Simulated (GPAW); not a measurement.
GPAW run on SiRu (Pm-3m, 2 atoms in the cell): self-consistent single point.

Computed with LDA (Perdew-Wang 92), GPAW PAW datasets LDA (gpaw-data 1.0.1) (plane waves; GPAW).

The change in words: lattice scaled by 0.98. Reference geometry:
```yaml
crystal:
  lattice:
    - [2.91612, 0.00000, 0.00000]
    - [0.00000, 2.91612, 0.00000]
    - [0.00000, 0.00000, 2.91612]
  atoms:
    - { symbol: Si, position: [0.50000, 0.50000, 0.50000] }
    - { symbol: Ru, position: [0.00000, 0.00000, 0.00000] }
```

Reference input (self-consistent single point, DFT LDA (Perdew-Wang 92), plane waves, GPAW PAW datasets LDA (gpaw-data 1.0.1)): mode = pw; ecut = 550 eV; xc = LDA; kpts = 8 8 8; mesh shift (steps) = 0 0 0; occupations.name = fermi-dirac; occupations.width = 0.1 eV; nbands = -8; convergence.density = 1e-05 e/electron; convergence.energy = 1e-05 eV/electron; symmetry.symmorphic = false; symmetry.tolerance = 0.0005. This run's input differs from it in these lines:

```diff
@@ -5,5 +5,5 @@
 atoms = Atoms(['Si', 'Ru'],
-              cell=[[2.916120, 0.000000, 0.000000],
-                    [0.000000, 2.916120, 0.000000],
-                    [0.000000, 0.000000, 2.916120]],
+              cell=[[2.857798, 0.000000, 0.000000],
+                    [0.000000, 2.857798, 0.000000],
+                    [0.000000, 0.000000, 2.857798]],
               scaled_positions=[[0.500000, 0.500000, 0.500000],
```

Output, abridged:

```
     iter     time        total  log10-change:
                         energy   eigst   dens
iter:   1 --:--:--   -19.062120
iter:   2 --:--:--   -18.880828   -1.17  -1.25
iter:   3 --:--:--   -18.311648   -1.48  -1.28
iter:   4 --:--:--   -18.547620   -1.77  -1.55
iter:   5 --:--:--   -18.253464   -1.77  -1.40
iter:   6 --:--:--   -18.262675   -3.28  -2.28
iter:   7 --:--:--   -18.244778   -2.82  -2.18
iter:   8 --:--:--   -18.242450   -4.09  -2.71
iter:   9 --:--:--   -18.242552   -5.61  -3.54
iter:  10 --:--:--   -18.242455c  -5.73  -3.26
iter:  11 --:--:--   -18.242445c  -6.39  -3.80
iter:  12 --:--:--   -18.242444c  -7.67c -4.97
iter:  13 --:--:--   -18.242445c  -8.26c -4.56
iter:  14 --:--:--   -18.242445c  -8.67c -4.97
iter:  15 --:--:--   -18.242445c  -8.97c -5.12c
Converged after 15 iterations.

Dipole moment: (-0.000000, -0.000000, -0.000000) |e|*Ang

Energy contributions relative to reference atoms: (reference = -130982.128138)

Kinetic:        +16.179488
Potential:      -14.116213
External:        +0.000000
XC:             -19.971028
Entropy (-ST):   -0.006445
Local:           -0.331469
SIC:             +0.000000
--------------------------
Free energy:    -18.245667
Extrapolated:   -18.242445

Showing only first 2 kpts
 Kpt  Band  Eigenvalues  Occupancy
  0     8     13.19791    1.99999
  0     9     13.19791    1.99999
  0    10     16.90432    0.00000
  0    11     16.90432    0.00000

  1     8     12.57818    2.00000
  1     9     13.25232    1.99998
  1    10     15.94528    0.00000
  1    11     17.74781    0.00000

Fermi level: 14.38359

No gap
No difference between direct/indirect transitions
Energy (eV): -18.242445

Forces in eV/Ang:
  0 Si   -0.00000   -0.00000   -0.00000
  1 Ru    0.00000    0.00000    0.00000

Stress tensor:
    -0.076592     0.000000     0.000000
     0.000000    -0.076592     0.000000
     0.000000     0.000000    -0.076592
Stress (GPa, Voigt): [-12.2714 -12.2714 -12.2714   0.       0.       0.    ]
```

The run converged in 15 iterations. GPAW prints stress with tension positive. Against the reference run the free energy goes up by 13.6 meV/atom and the pressure goes from -5.99 to 12.27 GPa.

The starting cell comes from a database of computed structures (which also holds hypothetical and non-ambient phases and stackings), without a prior relaxation at this level. For this run, on top of that: lattice scaled by 0.98. Spin polarisation is off. With a pressure of about 12 GPa the cell is away from its equilibrium volume at this level.
